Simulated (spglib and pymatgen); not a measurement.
Sr2TaNO3: orthorhombic, a = 4.0350 Å, b = 4.0894 Å, c = 12.7539 Å, α = 90.00°, β = 90.00°, γ = 90.00°.

Task: Compute d for (0 -1 2) and (123) and their interplanar angle.

Result: d(0 -1 2) = 3.442 Å, d(123) = 1.676 Å, angle between normals 118.5°; both lie in the zone [-7 2 1].

Task: Compute d for (-1 2 2) and (-1 2 1) and their interplanar angle.

Result: d(-1 2 2) = 1.754 Å, d(-1 2 1) = 1.806 Å, angle between normals 7.8°; both lie in the zone [-2 -1 0].

Task: Compute d for (221) and (-2 0 3) and their interplanar angle.

Result: d(221) = 1.427 Å, d(-2 0 3) = 1.823 Å, angle between normals 126.2°; both lie in the zone [3 -4 2].

Coordinates from mp-1218704 of the Materials Project (computed, not measured). (spglib and pymatgen; tolerance 0.01 Å.)
